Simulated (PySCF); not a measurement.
C₃H₃BO₃, SMILES C=C1OB(O)C1=O.

Geometry optimised at PBE0-D3(BJ)/def2-SVP. This is a generated structure with no PubChem entry under its InChIKey; it may be hypothetical. Other conformers were not sampled.

Calculation: TDA-PBE/def2-SVPD in PySCF.

Vertical excitations. Isolated molecule, no solvent. State labels are in the subgroup Cs.

Computed excitation energies, oscillator strengths and character:
```json
[
 {"state": "S1", "symmetry": "A\"", "energy (eV)": "2.72", "λ (nm)": "457", "f": "0.001", "main pairs": "HOMO→LUMO 100 %"},
 {"state": "S2", "symmetry": "A'", "energy (eV)": "3.88", "λ (nm)": "320", "f": "0.029", "main pairs": "HOMO−1→LUMO 90 %"},
 {"state": "S3", "symmetry": "A'", "energy (eV)": "5.04", "λ (nm)": "246", "f": "0.005", "main pairs": "HOMO→LUMO+2 100 %"},
 {"state": "S4", "symmetry": "A\"", "energy (eV)": "5.11", "λ (nm)": "243", "f": "0.004", "main pairs": "HOMO→LUMO+1 95 %"},
 {"state": "S5", "symmetry": "A\"", "energy (eV)": "5.66", "λ (nm)": "219", "f": "0.000", "main pairs": "HOMO−2→LUMO 94 %"},
 {"state": "S6", "symmetry": "A\"", "energy (eV)": "5.70", "λ (nm)": "217", "f": "0.001", "main pairs": "HOMO−1→LUMO+2 99 %"},
 {"state": "S7", "symmetry": "A'", "energy (eV)": "6.18", "λ (nm)": "201", "f": "0.002", "main pairs": "HOMO−3→LUMO 72 %, HOMO−4→LUMO 13 %"},
 {"state": "S8", "symmetry": "A'", "energy (eV)": "6.33", "λ (nm)": "196", "f": "0.006", "main pairs": "HOMO→LUMO+3 99 %"},
 {"state": "S9", "symmetry": "A\"", "energy (eV)": "6.56", "λ (nm)": "189", "f": "0.000", "main pairs": "HOMO−5→LUMO 99 %"},
 {"state": "S10", "symmetry": "A'", "energy (eV)": "6.93", "λ (nm)": "179", "f": "0.149", "main pairs": "HOMO→LUMO+4 63 %, HOMO−1→LUMO+1 24 %"},
 {"state": "T1", "symmetry": "A\"", "energy (eV)": "2.08", "λ (nm)": "597", "f": "0", "main pairs": "HOMO→LUMO 100 %"},
 {"state": "T2", "symmetry": "A'", "energy (eV)": "2.76", "λ (nm)": "449", "f": "0", "main pairs": "HOMO−1→LUMO 98 %"},
 {"state": "T3", "symmetry": "A\"", "energy (eV)": "4.73", "λ (nm)": "262", "f": "0", "main pairs": "HOMO→LUMO+1 98 %"},
 {"state": "T4", "symmetry": "A'", "energy (eV)": "4.97", "λ (nm)": "250", "f": "0", "main pairs": "HOMO→LUMO+2 100 %"}
]
```
Triplets are in the Tamm–Dancoff approximation.
